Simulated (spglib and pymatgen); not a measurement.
**K6MnSe4: a form to analyse**

A powder of K6MnSe4 is hexagonal.

Simulated powder pattern, Ag Kα, λ = 0.560885 Å (kinematic, ideal powder, no thermal factors, no anomalous dispersion; the 18 strongest lines at most, above 1 %, up to 2θ = 30°):

```
2θ (°)  I/Imax (%)
------  ----------
3.62            52
5.42            33
7.25            27
8.07            24
8.30            38
10.41           65
10.85           97
11.61           51
12.55           25
12.57          100
12.65           31
14.13           41
14.95           19
15.48           15
17.14           19
19.99           33
21.55           15
23.12           24
```

Task: Assign Miller indices and find the cell.

Result: Centring P, a = b = 10.250 Å, c = 7.969 Å, α = β = 90.00°, γ = 120.00°. Lines: 3.62° (1 0 -1 0), 5.42° (1 0 -1 1), 7.25° (2 0 -2 0), 8.07° (0002), 8.30° (2 0 -2 1), 10.41° (2 1 -3 1), 10.85° (2 0 -2 2), 11.61° (3 0 -3 1), 12.55° (2 1 -3 2), 12.57° (2 2 -4 0), 12.65° (1 0 -1 3), 14.13° (2 0 -2 3), 14.95° (2 2 -4 2), 15.48° (2 1 -3 3), 17.14° (4 1 -5 1), 19.99° (3 2 -5 3), 21.55° (2 0 -2 5), 23.12° (5 2 -7 1). The structure behind the pattern has space group P6₃mc (No. 186); the lines alone need not fix it.

Structure: Materials Project mp-18481, relaxed with DFT. (spglib and pymatgen; tolerance 0.01 Å.)
